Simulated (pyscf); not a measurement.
Single points on ωB97X-D3(BJ)/def2-SVP structures (PySCF, gas phase).

Q: Estimate the classical barrier height and the reaction energy of H₂O (SMILES O) + H₂N–Si(OH)(OH)–OH (SMILES N[Si](O)(O)O) -> HO–Si(OH)(OH)–OH (SMILES O[Si](O)(O)O) + NH₃ (SMILES N) at ωB97M-D3(BJ)/def2-TZVP. The step runs on the singlet surface, breaks H–O, N–Si and forms O–Si, H–N; take the separated reactants as zero.

A: ΔE‡ = 0.68 eV, ΔE = -0.52 eV. Zero-point energy shifts the barrier by +0.07 eV. It is a four-centre exchange, with an imaginary mode of 907i cm⁻¹. On the reactant side the descent ends in a bound adduct, 0.45 eV under the separated species and 1.13 eV under the saddle at ωB97X-D3(BJ)/def2-TZVP. On the product side the descent ends in an adduct with a N–Si contact, 0.24 eV under the separated species and 1.43 eV under the saddle at ωB97X-D3(BJ)/def2-TZVP. What is counted as broken (N–Si) persists as a longer contact in the product adduct; parting that adduct is a step of its own. This is the saddle that the search found; another between the same sides may lie lower.
